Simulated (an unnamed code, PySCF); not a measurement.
Reaction (SMILES): CC[CH][C@H](C)O -> [CH2]CC(O)CC
Each molecule is optimised on its own at B3LYP-D3(BJ)/def2-TZVP (unnamed code), one conformer each, not searched for the lowest.

Quantity: isomerisation energy (0 K, with B3LYP-D3(BJ) harmonic zero-point energies from PySCF), in kcal/mol. Valence correlation only, unless marked. Open shells are spin-unrestricted. Spin-orbit coupling is left out. Non-relativistic unless marked X2C. CBS(X,Y): correlation extrapolated as X^-3; Hartree-Fock from the larger set. The bracket is a focal-point correction in the basis named.

```tsv
level	program	isomerisation energy (kcal/mol)
HF/cc-pVQZ	unnamed code	0.4
PBE-D4/def2-TZVPD	unnamed code + dftd4	2.3
```

**Question.** Predict the RI-MP2/CBS(cc-pVTZ,cc-pVQZ)+[CCSD(T)-MP2]/cc-pVTZ result (unnamed code).

**Answer.** 0.7 kcal/mol, so PBE-D4/def2-TZVPD differs from it by 1.6 kcal/mol.
